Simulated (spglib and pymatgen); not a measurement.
```yaml
crystal:
  lattice:
    - [5.00118, 0.00000, 0.00000]
    - [-2.50059, 4.33115, 0.00000]
    - [0.00000, 0.00000, 7.00789]
  atoms:
    - { symbol: Lu, position: [0.00000, 0.00000, 0.00000] }
    - { symbol: Lu, position: [0.00000, 0.00000, 0.50000] }
    - { symbol: Fe, position: [0.66667, 0.33333, 0.00000] }
    - { symbol: Fe, position: [0.33333, 0.66667, 0.00000] }
    - { symbol: Fe, position: [0.50000, 0.50000, 0.71423] }
    - { symbol: Fe, position: [0.50000, 0.50000, 0.28577] }
    - { symbol: Fe, position: [0.00000, 0.50000, 0.71423] }
    - { symbol: Fe, position: [0.00000, 0.50000, 0.28577] }
    - { symbol: Fe, position: [0.50000, 0.00000, 0.71423] }
    - { symbol: Fe, position: [0.50000, 0.00000, 0.28577] }
    - { symbol: B, position: [0.66667, 0.33333, 0.50000] }
    - { symbol: B, position: [0.33333, 0.66667, 0.50000] }
```

**Question.** Write the same structure as an XYZ file.

**Answer.** 
```xyz
12
Lattice="5.0012 0.0000 0.0000 -2.5006 4.3311 0.0000 0.0000 0.0000 7.0079" Properties=species:S:1:pos:R:3 pbc="T T T"
Lu     0.0000     0.0000     0.0000
Lu     0.0000     0.0000     3.5039
Fe     2.5006     1.4437     0.0000
Fe     0.0000     2.8874     0.0000
Fe     1.2503     2.1656     5.0052
Fe     1.2503     2.1656     2.0026
Fe    -1.2503     2.1656     5.0052
Fe    -1.2503     2.1656     2.0026
Fe     2.5006     0.0000     5.0052
Fe     2.5006     0.0000     2.0026
B      2.5006     1.4437     3.5039
B      0.0000     2.8874     3.5039
```

Coordinates from mp-1101759 of the Materials Project (computed, not measured). Worked out with spglib and pymatgen to 0.01 Å.
